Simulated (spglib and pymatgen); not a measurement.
Simulated powder pattern, Cu Kα1, λ = 1.54056 Å (kinematic, ideal powder, no thermal factors, no anomalous dispersion; the 14 strongest lines at most, above 1 %, up to 2θ = 90°):

```
2θ (°)  I/Imax (%)
------  ----------
19.17          6.4
28.40          5.9
33.52          4.2
34.49           87
38.90          100
44.49           50
48.86          9.6
58.76           11
60.56           34
67.63           14
70.45           18
72.73           31
80.86           15
83.52           11
```

Question: To which candidate does the pattern belong?
A. Tm(GeRh)2, I4/mmm (No. 139), a = b = 4.0879 Å, c = 10.2303 Å, α = β = γ = 90.00°
B. Tm2(NiB2)3, Cmmm (No. 65), a = 7.6776 Å, b = 8.6229 Å, c = 3.4521 Å, α = β = γ = 90.00°
C. TmRh3C, Pm-3m (No. 221), a = b = c = 4.1260 Å, α = β = γ = 90.00°
D. TmB2Rh3, P6/mmm (No. 191), a = b = 5.3421 Å, c = 3.1401 Å, α = β = 90.00°, γ = 120.00°

Answer: D, TmB2Rh3, P6/mmm (No. 191), a = b = 5.3421 Å, c = 3.1401 Å, α = β = 90.00°, γ = 120.00°

Other candidates: TmRh3C, DFT-relaxed, Materials Project mp-10714; Tm2(NiB2)3, DFT-relaxed, Materials Project mp-1102968; Tm(GeRh)2, DFT-relaxed, Materials Project mp-570843.

Structure: Materials Project mp-1076960, relaxed with DFT. (spglib and pymatgen; tolerance 0.01 Å.)
